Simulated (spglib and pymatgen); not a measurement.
TiSb(PO4)3: one structure

The cell below is in an arbitrary setting: basis, origin, orientation and order of atoms are not standard.

```
CELL_PARAMETERS angstrom
      8.63832     0.00000     0.00000
     -4.31916    -2.49367    -7.28096
     -8.63832     4.98734    -7.28096
ATOMIC_POSITIONS crystal
  O  0.14936 0.51965 0.74749
  O  0.36139 0.80525 0.80995
  O  0.98123 0.94028 0.67492
  O  0.78274 0.72825 0.53889
  O  0.36139 0.56012 0.55508
  O  0.94076 0.36163 0.90551
  O  0.55444 0.35666 0.60166
  O  0.78274 0.51965 0.24749
  O  0.36594 0.17063 0.75916
  O  0.94076 0.72825 0.03889
  O  0.22636 0.94028 0.17492
  O  0.24048 0.17063 0.25916
  O  0.36594 0.81937 0.61042
  O  0.77777 0.13333 0.32499
  O  0.77777 0.50190 0.45642
  O  0.98123 0.80525 0.30995
  O  0.24048 0.94483 0.98496
  O  0.22636 0.56012 0.05508
  O  0.55444 0.50190 0.95642
  O  0.59174 0.81937 0.11042
  O  0.14936 0.36163 0.40551
  O  0.59174 0.94483 0.48496
  O  0.92301 0.13333 0.82499
  O  0.92301 0.35666 0.10166
  P  0.78353 0.93246 0.50351
  P  0.35357 0.65231 0.78366
  P  0.07342 0.36242 0.07355
  P  0.35357 0.36242 0.57355
  P  0.07342 0.93246 0.00351
  P  0.78353 0.65231 0.28366
  Sb 0.28711 0.86600 0.39538
  Sb 0.28711 0.86600 0.89538
  Ti 0.84954 0.42843 0.17659
  Ti 0.84954 0.42843 0.67659
```

Problem. Find the space group, the conventional cell and the occupied Wyckoff positions.

Solution. Trigonal, point group 3m, Pearson symbol hR34; the primitive cell holds 34 atoms. Sites, in one of the equivalent choices of origin:

Space group R3c, hexagonal axes (No. 161); a = 8.6383 Å, b = 8.6383 Å, c = 21.8429 Å, α = 90.00°, β = 90.00°, γ = 120.00°

```json
[
 {"atom": "Ti", "site": "6a", "symmetry": "3.", "x": "0.0000", "y": "0.0000", "z": "0.1383"},
 {"atom": "Sb", "site": "6a", "symmetry": "3.", "x": "0.0000", "y": "0.0000", "z": "0.3571"},
 {"atom": "P", "site": "18b", "symmetry": "1", "x": "0.3833", "y": "0.0467", "z": "0.0820"},
 {"atom": "O", "site": "18b", "symmetry": "1", "x": "0.2084", "y": "0.1717", "z": "0.3084"},
 {"atom": "O", "site": "18b", "symmetry": "1", "x": "0.1973", "y": "0.0260", "z": "0.0894"},
 {"atom": "O", "site": "18b", "symmetry": "1", "x": "0.0334", "y": "0.1924", "z": "0.4133"},
 {"atom": "O", "site": "18b", "symmetry": "1", "x": "0.1749", "y": "0.1917", "z": "0.1924"}
]
```

Structure: Materials Project mp-1043703, relaxed with DFT. Analysis: spglib and pymatgen, 0.01 Å.
